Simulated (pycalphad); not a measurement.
## Effect of Fe content in Al-Mn-Fe

Source of the numbers: pycalphad with the COST 507 light-alloy database (1999); pressure 1 atm. The database dates from 1999; later assessments differ in places, in temperatures and in the compounds included. Phase fractions are per mole of atoms.

Question: One of these alloys has its liquidus at 1156 K, its solidus at 927 K, and holds liquid 0.83, AL13FE4 0.17 at 950 K. Which?
(A) Al-0.3Mn-7.08Fe (at.%)
(B) Al-0.3Mn-4.72Fe (at.%)
(C) Al-0.3Mn-2.36Fe (at.%)
(D) Al-0.3Mn-1.18Fe (at.%)
(E) Al-0.3Mn-3.54Fe (at.%)

Answer: B, Al-0.3Mn-4.72Fe (at.%). The others: Al-0.3Mn-1.18Fe (at.%), liquidus 971, solidus 927; Al-0.3Mn-2.36Fe (at.%), liquidus 1051, solidus 927; Al-0.3Mn-3.54Fe (at.%), liquidus 1109, solidus 927; Al-0.3Mn-7.08Fe (at.%), liquidus 1230, solidus 927

Database names, with the compositions (at.%) that they take in these runs: AL13FE4: Al 76 Fe 21-24 Mn 0-2.
